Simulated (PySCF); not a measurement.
Gas-phase reaction: SnH2 + SnF2 + 2 H2 → 2 SnH3F

Method: PySCF energies (xtb for GFN2) plus ideal-gas RRHO corrections (1 bar). † marks an energy on the PBE0/def2-TZVP geometry and frequencies; other levels use their own. MP2 freezes the core. All species are closed-shell singlets. Sn: scalar-relativistic def2 core potential, no spin-orbit coupling. SnH2, SnH3F: computed as isolated molecules; such fragments, hydroxides, amides, oligomers or adducts are transient or little studied in the gas. MP2 isn't extrapolated to the basis-set limit; its ΔH°(298 K) is -67.3 kJ in def2-SVP and -32.2 kJ in def2-TZVPP. The harmonic model lacks anharmonicity and excited electronic states, which grow with temperature; levels with a mode under 35 cm⁻¹ are left out.

```csv
level,"ΔE electronic, kJ","ΔH°(298 K), kJ","ΔS°(298 K), J/K","ΔG°(1200 K), kJ"
BLYP/def2-TZVP†,28,42,-243,339
GFN2-xTB,182,195,-246,490
HF/def2-TZVP†,-73,-59,-243,238
M06-2X/def2-TZVP†,-50,-36,-243,261
MP2/def2-SVP†,-81,-67,-243,229
MP2/def2-TZVPP†,-46,-32,-243,264
```
ΔH° is lowest at MP2/def2-SVP† and highest at GFN2-xTB. No reference value is set beside these.
